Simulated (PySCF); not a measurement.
SMILES O[SiH2]Cl (H₃ClOSi), PBE0/def2-SVP optimised geometry. Atoms within 1.6 Å of the plane z = 0.8 Å (x, y, z in Å): O1 (0.98, -0.63, 0.00), Si2 (-0.68, -0.63, 0.00), Cl3 (-1.43, 1.30, 0.00), H4 (1.43, -0.25, -0.76), H6 (-1.09, -1.30, 1.25).

Level of theory: PBE0/def2-TZVP run with PySCF 2.14.0.

Map of the deformation density (molecule minus spherical neutral atoms) (e/bohr³) on the plane z = 0.8 Å:

```
|:::::::::::::::::::::::::|
|:::::::::::::::::::::::::|
|:::::::::::::::::::::::::|
|:::::::::::::::::::::::::|
|::::::.::::::::::::::::::|
|:::::::::::::::::::::::::|
|:::::::::::::::::::::::::|
|:::::::--::::::::::::::::|
|:::::::-:::::::::::::::::|
|::::::::::::..:::::::::::|
|:::::::::::....::::::::::|
|:::::::::.....:::::::::::|
|::::......   .:::::::::::|
|:::.......   .::-::::::::|
|:::....:==:  .::-::::::::|
|:::...:=#%+. ..::::::::::|
|:::...:+@@*:....:::::::::|
|::::..:=*#=:....:::::::::|
|::::..::--:.....:::::::::|
|:::::..::::....::::::::::|
|::::::........:::::::::::|
|:::::::::...:::::::::::::|
|:::::::::::::::::::::::::|
|:::::::::::::::::::::::::|
|:::::::::::::::::::::::::|
```
Scale: ten equal steps from -0.017 (start of ' ') to 0.063 (end of '@'), in the order ' .:-=+*#%@'; x runs from -3.50 to 3.50, y from -3.50 (bottom) to 3.50 (top).
